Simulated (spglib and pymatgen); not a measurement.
Space group P6₃/mcm (No. 193); a = b = 6.8482 Å, c = 5.1275 Å, α = β = 90.00°, γ = 120.00°

| atom | site | symmetry | x | y | z |
|---|---|---|---|---|---|
| V | 6g | m2m | 0.2313 | 0.2313 | 0.7500 |
| V | 4d | 3.2 | 0.3333 | 0.6667 | 0.0000 |
| P | 6g | m2m | 0.4046 | 0.4046 | 0.2500 |
| N | 2b | -3.m | 0.0000 | 0.0000 | 0.0000 |

Problem. Do the factor-group analysis of the Γ-point phonons.

Solution. Point group 6/mmm, 18 atoms in the primitive cell, 54 modes. Γ = 2A1g + 3A2g + B1g + 2B2g + 3E1g + 5E2g + 4A2u + 4B1u + 2B2u + 6E1u + 4E2u. Acoustic: A2u + E1u. IR active: 3A2u + 5E1u. Raman active: 2A1g + 3E1g + 5E2g. Silent: 3A2g + B1g + 2B2g + 4B1u + 2B2u + 4E2u. (Labels as in phonopy's character tables, standard setting.)

The structure is the DFT-relaxed one (GGA, GGA+U or r2SCAN) of Materials Project entry mp-8045. (spglib and pymatgen; tolerance 0.01 Å.)
